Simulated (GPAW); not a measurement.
GPAW run on CdS (R3m, 2 atoms in the cell): self-consistent single point.

Method of the run: PBE, GPAW PAW datasets PBE (gpaw-data 1.0.1) (plane waves; GPAW 25.7.0).

The change in words: lattice scaled by 0.98; kpts: 5 5 5 → 8 8 8. Reference geometry:
```
CELL_PARAMETERS angstrom
      0.00000     2.89545     2.89545
      2.89545     0.00000     2.89545
      2.89545     2.89545     0.00000
ATOMIC_POSITIONS crystal
  Cd 0.00498 0.00498 0.00498
  S  0.25000 0.25000 0.25000
```

Reference input (self-consistent single point, DFT PBE, plane waves, GPAW PAW datasets PBE (gpaw-data 1.0.1)): mode = pw; ecut = 600 eV; xc = PBE; kpts = 5 5 5; mesh shift (steps) = 0 0 0; occupations.name = fermi-dirac; occupations.width = 0.02 eV; nbands = -4; convergence.density = 1e-05 e/electron; convergence.bands = -2; symmetry.symmorphic = false; symmetry.tolerance = 0.0005. This run's input differs from it in these lines:

```diff
@@ -5,5 +5,5 @@
 atoms = Atoms(['Cd', 'S'],
-              cell=[[0.000000, 2.895450, 2.895450],
-                    [2.895450, 0.000000, 2.895450],
-                    [2.895450, 2.895450, 0.000000]],
+              cell=[[0.000000, 2.837541, 2.837541],
+                    [2.837541, 0.000000, 2.837541],
+                    [2.837541, 2.837541, 0.000000]],
               scaled_positions=[[0.004985, 0.004985, 0.004985],
@@ -14,3 +14,3 @@
             xc='PBE',
-            kpts=(5, 5, 5),
+            kpts={'size': (8, 8, 8), 'gamma': True},
             occupations=FermiDirac(0.02),
```

Log, with long lists cut:

```
     iter     time        total  log10-change:
                         energy   eigst   dens
iter:   1 --:--:--    -6.672929   +0.73
iter:   2 --:--:--    -6.580045   -0.38  -1.14
iter:   3 --:--:--    -6.191518   -0.98  -1.17
iter:   4 --:--:--    -6.186684   -2.39  -1.59
iter:   5 --:--:--    -6.270688   -1.77  -1.58
iter:   6 --:--:--    -6.184737   -2.09  -1.79
iter:   7 --:--:--    -6.184317   -3.50  -2.62
iter:   8 --:--:--    -6.182226c  -3.30  -2.71
iter:   9 --:--:--    -6.182340c  -4.34  -3.20
iter:  10 --:--:--    -6.182347c  -5.17  -3.28
iter:  11 --:--:--    -6.182265c  -4.80  -3.29
iter:  12 --:--:--    -6.182255c  -5.40  -3.36
iter:  13 --:--:--    -6.182254c  -6.51  -4.17
iter:  14 --:--:--    -6.182254c  -7.29  -4.28
iter:  15 --:--:--    -6.182254c  -7.63c -4.14
iter:  16 --:--:--    -6.182254c  -8.31c -4.39
iter:  17 --:--:--    -6.182254c  -7.39  -4.41
iter:  18 --:--:--    -6.182254c  -8.83c -4.90
iter:  19 --:--:--    -6.182254c  -9.81c -5.25c
Converged after 19 iterations.

Dipole moment: (-3.342725, -3.342725, -3.342725) |e|*Ang

Energy contributions relative to reference atoms: (reference = -163030.738234)

Kinetic:        +25.301298
Potential:      -22.143690
External:        +0.000000
XC:              -9.473734
Entropy (-ST):   -0.000000
Local:           +0.133871
SIC:             +0.000000
--------------------------
Free energy:     -6.182254
Extrapolated:    -6.182254

Showing only first 2 kpts
 Kpt  Band  Eigenvalues  Occupancy
  0     7      4.55158    2.00000
  0     8      4.55158    2.00000
  0     9      5.84377    0.00000
  0    10     10.98647    0.00000

  1     7      3.76373    2.00000
  1     8      4.32558    2.00000
  1     9      7.46294    0.00000
  1    10     10.50964    0.00000

Fermi level: 5.06184

Gap: 1.292 eV
Transition (v -> c):
  (s=0, k=0, n=8, [0.00, 0.00, 0.00]) -> (s=0, k=0, n=9, [0.00, 0.00, 0.00])
No difference between direct/indirect transitions
Energy (eV): -6.182254

Forces in eV/Ang:
  0 Cd   -0.21514   -0.21514   -0.21514
  1 S     0.21604    0.21604    0.21604

Stress tensor:
    -0.057268    -0.006953    -0.006953
    -0.006953    -0.057268    -0.006953
    -0.006953    -0.006953    -0.057268
Stress (GPa, Voigt): [-9.1754 -9.1754 -9.1754 -1.114  -1.114  -1.114 ]
```

The run converged in 19 iterations. GPAW prints stress with tension positive. Against the reference run the free energy goes up by 54.5 meV/atom, the pressure goes from 4.20 to 9.18 GPa, the largest force goes from 0.309 to 0.374 eV/Å and the gap on the mesh goes from 1.163 to 1.292 eV.

The starting cell has typed, rounded lattice constants, without a prior relaxation at this level. Its lattice was rescaled by up to half a per cent. One atom was moved a little off its site on purpose. For this run, on top of that: lattice scaled by 0.98. With a pressure of about 9 GPa the cell is away from its equilibrium volume at this level.

Cost on one core of a shared machine: roughly 40 s.
